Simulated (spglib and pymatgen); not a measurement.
This cell was written in a non-standard basis with a shifted origin.

```yaml
crystal:
  lattice:
    - [3.79486, 1.59706, -0.09885]
    - [-1.23888, -2.16349, 3.27807]
    - [-0.52838, -4.07327, -0.30092]
  atoms:
    - { symbol: Mn, position: [0.17562, 0.18502, 0.89191] }
    - { symbol: V, position: [0.67562, 0.68502, 0.39191] }
    - { symbol: V, position: [0.42562, 0.93502, 0.64191] }
    - { symbol: V, position: [0.92562, 0.43502, 0.14191] }
```

**Question.** Determine the space group and list the independent atoms.

**Answer.** Cubic, point group m-3m, Pearson symbol cF16; the primitive cell holds 4 atoms. Sites, in one of the equivalent choices of origin:

Space group Fm-3m (No. 225); a = b = c = 5.824 Å, α = β = γ = 90.00°

| atom | site | symmetry | x | y | z |
|---|---|---|---|---|---|
| Mn | 4b | m-3m | 0.5000 | 0.5000 | 0.5000 |
| V | 8c | -43m | 0.2500 | 0.2500 | 0.2500 |
| V | 4a | m-3m | 0.0000 | 0.0000 | 0.0000 |

Structure: Materials Project mp-864984, relaxed with DFT. (spglib and pymatgen; tolerance 0.01 Å.)
